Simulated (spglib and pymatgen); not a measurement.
Simulated powder pattern, Cu Kα, λ = 1.54184 Å (kinematic, ideal powder, no thermal factors, no anomalous dispersion; the 14 strongest lines at most, above 1 %, up to 2θ = 90°):

```
2θ (°)  I/Imax (%)
------  ----------
33.49           17
35.22           12
35.79           19
35.89           14
36.35           14
41.72           13
43.64          100
43.73           44
44.63           30
44.91           45
45.35           78
46.48           51
65.71           15
77.20           13
```

### Question
Which structure gives this pattern?
(A) Fe3Ge, Fm-3m (No. 225), a = b = c = 5.7512 Å, α = β = γ = 90.00°
(B) Mn3Ge, Pm-3m (No. 221), a = b = c = 3.6515 Å, α = β = γ = 90.00°
(C) Fe6Ge5, C2/m (No. 12), a = 9.8873 Å, b = 7.8157 Å, c = 7.7979 Å, α = γ = 90.00°, β = 109.67°
(D) Y2Fe17, R-3m, hexagonal axes (No. 166), a = b = 8.5495 Å, c = 12.3277 Å, α = β = 90.00°, γ = 120.00°

### Answer
C, Fe6Ge5, C2/m (No. 12), a = 9.8873 Å, b = 7.8157 Å, c = 7.7979 Å, α = γ = 90.00°, β = 109.67°

Other candidates: Y2Fe17, DFT-relaxed, Materials Project mp-1105569; Fe3Ge, DFT-relaxed, Materials Project mp-20711; Mn3Ge, DFT-relaxed, Materials Project mp-20139.

Coordinates from mp-636946 of the Materials Project (computed, not measured). (spglib and pymatgen; tolerance 0.01 Å.)
